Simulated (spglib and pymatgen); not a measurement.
Total pair distribution g(r) of the ideal crystal, all pairs weighted alike, broadened by a Gaussian of σ = 0.08 Å:

(r (Å), g(r)): (2.5, 0.00); (2.6, 0.13); (2.7, 1.23); (2.8, 2.58); (2.9, 1.24); (3.0, 0.31); (3.1, 0.46); (3.2, 1.89); (3.3, 3.81); (3.4, 4.17); (3.5, 3.07); (3.6, 1.39); (3.7, 0.45); (3.8, 0.29); (3.9, 0.58); (4.0, 0.51); (4.1, 0.18); (4.2, 0.08); (4.3, 0.33); (4.4, 0.56); (4.5, 0.46); (4.6, 0.35); (4.7, 1.55); (4.8, 2.85); (4.9, 1.53); (5.0, 0.49); (5.1, 0.29); (5.2, 0.20); (5.3, 0.05); (5.4, 0.09); (5.5, 0.58); (5.6, 1.27); (5.7, 1.48); (5.8, 1.50); (5.9, 1.50); (6.0, 1.53)

Question: To which candidate does the pair distribution belong?
A. LiPrSn, P6₃mc (No. 186), a = b = 9.5976 Å, c = 7.7643 Å, α = β = 90.00°, γ = 120.00°
B. Pr2Sn2O7, Fd-3m, origin choice 1 (No. 227), a = b = c = 10.6696 Å, α = β = γ = 90.00°
C. Pr(Sn2Rh)2, Pnma (No. 62), a = 18.5983 Å, b = 4.5046 Å, c = 7.2189 Å, α = β = γ = 90.00°

Answer: A, LiPrSn, P6₃mc (No. 186), a = b = 9.5976 Å, c = 7.7643 Å, α = β = 90.00°, γ = 120.00°

Other candidates: Pr2Sn2O7, DFT-relaxed, Materials Project mp-4394; Pr(Sn2Rh)2, DFT-relaxed, Materials Project mp-1194179.

Structure: Materials Project mp-1191159, relaxed with DFT. Worked out with spglib and pymatgen to 0.01 Å.
